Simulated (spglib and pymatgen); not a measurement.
**ErTiSi structure problem**

```cif
data_Er2Si2Ti2
_chemical_formula_sum 'Er2 Ti2 Si2'
_space_group_name_H-M_alt 'P4/nmm :1'
_space_group_IT_number 129
_space_group_name_Hall 'P 4ab 2ab -1ab'
_cell_length_a 3.99006
_cell_length_b 3.99006
_cell_length_c 7.56652
_cell_angle_alpha 90.000
_cell_angle_beta 90.000
_cell_angle_gamma 90.000
loop_
_space_group_symop_operation_xyz
  'x, y, z'
  '-y+1/2, x+1/2, z'
  '-x, -y, z'
  'y+1/2, -x+1/2, z'
  'x+1/2, -y+1/2, -z'
  '-y, -x, -z'
  '-x+1/2, y+1/2, -z'
  'y, x, -z'
  '-x+1/2, -y+1/2, -z'
  'y, -x, -z'
  'x+1/2, y+1/2, -z'
  '-y, x, -z'
  '-x, y, z'
  'y+1/2, x+1/2, z'
  'x, -y, z'
  '-y+1/2, -x+1/2, z'
loop_
_atom_site_label
_atom_site_type_symbol
_atom_site_symmetry_multiplicity
_atom_site_Wyckoff_symbol
_atom_site_fract_x
_atom_site_fract_y
_atom_site_fract_z
_atom_site_occupancy
Er1 Er 2 c 0.00000 0.50000 0.34808 1
Ti1 Ti 2 a 0.00000 0.00000 0.00000 1
Si1 Si 2 c 0.50000 0.00000 0.24136 1
```

Question: List the strongest reflections for Cu Kα radiation (λ = 1.54184 Å).

Answer: Simulated powder pattern, Cu Kα, λ = 1.54184 Å (kinematic, ideal powder, no thermal factors, no anomalous dispersion; the 30 strongest lines at most, above 1 %, up to 2θ = 90°):

| 2θ (°) | d (Å) | I/Imax (%) | hkl |
|---|---|---|---|
| 11.70 | 7.567 | 19 | (001) |
| 23.52 | 3.783 | 2.9 | (002) |
| 25.23 | 3.529 | 83 | (101) |
| 31.71 | 2.821 | 46 | (110) |
| 32.62 | 2.745 | 100 | (102) |
| 33.91 | 2.644 | 71 | (111) |
| 35.60 | 2.522 | 32 | (003) |
| 39.86 | 2.262 | 38 | (112) |
| 42.40 | 2.132 | 10 | (103) |
| 45.46 | 1.995 | 45 | (200) |
| 47.11 | 1.929 | 3.6 | (201) |
| 48.41 | 1.880 | 16 | (113) |
| 52.70 | 1.737 | 24 | (211) |
| 53.62 | 1.709 | 12 | (104) |
| 57.07 | 1.614 | 41 | (212) |
| 58.77 | 1.571 | 16 | (114) |
| 59.04 | 1.565 | 29 | (203) |
| 63.91 | 1.457 | 6.0 | (213) |
| 66.03 | 1.415 | 19 | (105) |
| 66.25 | 1.411 | 14 | (220) |
| 72.10 | 1.310 | 4.8 | (301) |
| 72.87 | 1.298 | 9.5 | (214) |
| 75.32 | 1.262 | 8.3 | (310) |
| 75.82 | 1.255 | 9.0 | (302) |
| 76.55 | 1.245 | 13 | (311) |
| 77.53 | 1.231 | 13 | (223) |
| 80.19 | 1.197 | 9.2 | (312) |
| 83.82 | 1.154 | 20 | (215) |
| 86.18 | 1.128 | 6.9 | (313) |
| 89.50 | 1.095 | 5.7 | (321) |

The structure is the DFT-relaxed one (GGA, GGA+U or r2SCAN) of Materials Project entry mp-20918. Analysis: spglib and pymatgen, 0.01 Å.
